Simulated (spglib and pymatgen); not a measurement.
Space group P4/mbm (No. 127); a = 9.4175 Å, b = 9.4175 Å, c = 2.9242 Å, α = 90.00°, β = 90.00°, γ = 90.00°

```csv
atom,site,symmetry,x,y,z
Mg,4g,m.2m,0.1749,0.3251,0.0000
Ge,2a,4/m..,0.0000,0.0000,0.0000
B,4g,m.2m,0.3748,0.1252,0.0000
Ir,2c,m.mm,0.0000,0.5000,0.5000
Ir,8j,m..,0.2129,0.0726,0.5000
```

Question: Generate every atomic position in the conventional cell.

Answer: 20 atoms, in fractional coordinates:

```
atom       x       y       z
----  ------  ------  ------
Mg    0.1749  0.3251  0.0000
Mg    0.3251  0.8251  0.0000
Mg    0.6749  0.1749  0.0000
Mg    0.8251  0.6749  0.0000
Ge    0.0000  0.0000  0.0000
Ge    0.5000  0.5000  0.0000
B     0.1252  0.6252  0.0000
B     0.3748  0.1252  0.0000
B     0.6252  0.8748  0.0000
B     0.8748  0.3748  0.0000
Ir    0.0000  0.5000  0.5000
Ir    0.5000  0.0000  0.5000
Ir    0.0726  0.7871  0.5000
Ir    0.2129  0.0726  0.5000
Ir    0.2871  0.5726  0.5000
Ir    0.4274  0.2871  0.5000
Ir    0.5726  0.7129  0.5000
Ir    0.7129  0.4274  0.5000
Ir    0.7871  0.9274  0.5000
Ir    0.9274  0.2129  0.5000
```

Coordinates from mp-1106175 of the Materials Project (computed, not measured). (spglib and pymatgen; tolerance 0.01 Å.)
